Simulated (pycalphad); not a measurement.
All values are pycalphad results on the COST 507 light-alloy database (1999) (1 atm), not direct measurements. The data set is of 1999 and partly superseded. Amounts are mole fractions of atoms.

**Question.** Give the equilibrium state of Zn-2.8Al (at.%) at 530 K.

**Answer.** hcp (Zn), fraction 0.983, with 1.3 Al at.%; fcc, fraction 0.017, with 89.1 Al at.%.

**Question.** Give the equilibrium state of Zn-2.8Al (at.%) at 670 K.

**Answer.** hcp (Zn), fraction 0.798, with 1.9 Al at.%; liquid, fraction 0.202, with 6.5 Al at.%.
